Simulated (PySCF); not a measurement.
Gas-phase reaction: 3 GeH₂F₂ + 2 HO₂ + HF = 3 GeH₃F + 4 FO

Method: PySCF energies plus ideal-gas RRHO corrections (1 bar). † marks an energy on the PBE0/def2-TZVP geometry and frequencies; other levels use their own. CCSD(T) freezes the core. 6-31G* has spherical d functions here. Open shells (unrestricted): HO₂ (multiplicity 2), FO (multiplicity 2, electronic degeneracy 4); the rest are closed-shell singlets. Spin-orbit splitting is ignored; it lowers the true energy and changes the entropy of FO. B3LYP is the form with VWN-RPA correlation. Ge: all electrons, no relativistic terms. GeH₂F₂: computed as isolated molecules; such fragments, hydroxides, amides, oligomers or adducts are transient or little studied in the gas. CCSD(T) isn't extrapolated to the basis-set limit; its ΔH°(298 K) is 1599.2 kJ in def2-SVP and 1665.0 kJ in def2-TZVPP. The harmonic model lacks anharmonicity and excited electronic states, which grow with temperature; levels with a mode under 35 cm⁻¹ are left out.

```tsv
level	ΔE electronic, kJ	ΔH°(298 K), kJ	ΔS°(298 K), J/K	ΔG°(1600 K), kJ
B3LYP/6-31G*	1525	1494	161	1237
CCSD(T)/def2-TZVPP†	1698	1665	161	1409
PBE/def2-SVP	1563	1534	159	1279
PBE/def2-TZVP†	1605	1572	161	1316
PBE0/def2-QZVP†	1673	1641	161	1385
PBE0/def2-TZVP	1647	1614	161	1358
```
ΔH° is lowest at B3LYP/6-31G* and highest at CCSD(T)/def2-TZVPP†. No reference value is set beside these.
